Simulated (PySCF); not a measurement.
Gas-phase reaction: 3 SiHF3 + c-Si3H6 = 3 SiH3 + 3 SiF3

Method: PySCF energies plus ideal-gas RRHO corrections (1 bar). † marks an energy on the PBE0/def2-TZVP geometry and frequencies; other levels use their own. MP2 and CCSD(T) freeze the core. 6-31G* has spherical d functions here. Open shells (unrestricted): SiH3 (multiplicity 2), SiF3 (multiplicity 2); the rest are closed-shell singlets. c-Si3H6: computed as isolated molecules; such fragments, hydroxides, amides, oligomers or adducts are transient or little studied in the gas. MP2 isn't extrapolated to the basis-set limit; its ΔH°(298 K) is 881.4 kJ in def2-SVP and 914.2 kJ in def2-TZVPP. CCSD(T) isn't extrapolated to the basis-set limit; its ΔH°(298 K) is 889.3 kJ in def2-SVP and 922.1 kJ in def2-TZVPP. The harmonic model lacks anharmonicity and excited electronic states, which grow with temperature; levels with a mode under 35 cm⁻¹ are left out.

```json
[
 {"level": "CCSD(T)/def2-SVP†", "ΔE electronic, kJ": "915", "ΔH°(298 K), kJ": "889", "ΔS°(298 K), J/K": "358", "ΔG°(1600 K), kJ": "340"},
 {"level": "HF/6-31G*", "ΔE electronic, kJ": "723", "ΔH°(298 K), kJ": "693", "ΔS°(298 K), J/K": "368", "ΔG°(1600 K), kJ": "123"},
 {"level": "MP2/def2-SVP†", "ΔE electronic, kJ": "907", "ΔH°(298 K), kJ": "881", "ΔS°(298 K), J/K": "358", "ΔG°(1600 K), kJ": "332"},
 {"level": "PBE/def2-SVP", "ΔE electronic, kJ": "902", "ΔH°(298 K), kJ": "876", "ΔS°(298 K), J/K": "358", "ΔG°(1600 K), kJ": "328"},
 {"level": "PBE/def2-TZVP†", "ΔE electronic, kJ": "896", "ΔH°(298 K), kJ": "870", "ΔS°(298 K), J/K": "358", "ΔG°(1600 K), kJ": "320"},
 {"level": "PBE0/def2-QZVP†", "ΔE electronic, kJ": "909", "ΔH°(298 K), kJ": "883", "ΔS°(298 K), J/K": "358", "ΔG°(1600 K), kJ": "333"},
 {"level": "r2SCAN/def2-TZVP†", "ΔE electronic, kJ": "886", "ΔH°(298 K), kJ": "860", "ΔS°(298 K), J/K": "358", "ΔG°(1600 K), kJ": "310"}
]
```
ΔH° is lowest at HF/6-31G* and highest at CCSD(T)/def2-SVP†. No reference value is set beside these.
